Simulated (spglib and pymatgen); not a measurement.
```yaml
crystal:
  lattice:
    - [1.96511, 1.13456, 6.41726]
    - [-1.96511, 1.13456, 6.41726]
    - [0.00000, -2.26911, 6.41726]
  atoms:
    - { symbol: Ga, position: [0.00244, 0.00244, 0.00244] }
    - { symbol: Ga, position: [0.49751, 0.49751, 0.49751] }
    - { symbol: P, position: [0.37498, 0.37498, 0.37498] }
    - { symbol: As, position: [0.87507, 0.87507, 0.87507] }
```

Q: Compute the reciprocal basis b1, b2, b3 (a_i·b_j = 2π δ_ij).

A: rows in 1/Å:
```
 1.5987   0.9230   0.3264
-1.5987   0.9230   0.3264
 0.0000  -1.8460   0.3264
```

Zone volume 2.890 Å⁻³.

Q: How many irreducible k-points remain of a Γ-centred 7×7×7 mesh, with time reversal?

A: 44 of 343.

The structure is the DFT-relaxed one (GGA, GGA+U or r2SCAN) of Materials Project entry mp-1224789. By spglib and pymatgen, symprec 0.01 Å.
